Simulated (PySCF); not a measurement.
Computed IR spectrum (relative IR intensity) of a molecule C8H8. Geometry: B3LYP-D3(BJ)/def2-SVP. Other conformers were not sampled. Calculation: B3LYP-D3(BJ)/def2-SVP run with PySCF. Harmonic, unscaled wavenumbers; measured fundamentals usually lie a few per cent lower.

| ν (cm⁻¹) | relative intensity |
|---|---|
| 490 | 24 |
| 789 | 5.7 |
| 906 | 100 |
| 1149 | 4.2 |
| 1356 | 3.8 |
| 1465 | 6.2 |
| 1678 | 17 |
| 3145 | 2.8 |
| 3168 | 3.9 |
| 3185 | 30 |
| 3245 | 13 |

Which structure fits?
(A) C=c1ccc(=C)cc1
(B) C#CCCC#CC=C
(C) C#CCC#CC(=C)C
(D) C=c1ccccc1=C

A, C=c1ccc(=C)cc1
